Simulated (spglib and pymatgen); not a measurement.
## Cr₇(PO₄)₆ structure problem

Cr$_{7}$(PO$_{4}$)$_{6}$: triclinic, a = 6.3635 Å, b = 8.1620 Å, c = 9.4614 Å, α = 106.87°, β = 108.53°, γ = 100.60°.

**Question.** Give the spacings of the planes (-2 3 0) and (323) and the angle between them.

**Answer.** d(-2 3 0) = 2.246 Å, d(323) = 1.131 Å, angle between normals 94.8°; both lie in the zone [9 6 -13].

**Question.** Compute d for (-1 -1 2) and (230) and their interplanar angle.

**Answer.** d(-1 -1 2) = 3.978 Å, d(230) = 1.646 Å, angle between normals 122.1°; both lie in the zone [-6 4 -1].

**Question.** Compute d for (-1 -2 3) and (-2 0 3) and their interplanar angle.

**Answer.** d(-1 -2 3) = 2.682 Å, d(-2 0 3) = 2.564 Å, angle between normals 41.7°; both lie in the zone [-6 -3 -4].

The structure is the DFT-relaxed one (GGA, GGA+U or r2SCAN) of Materials Project entry mp-16894. Worked out with spglib and pymatgen to 0.01 Å.
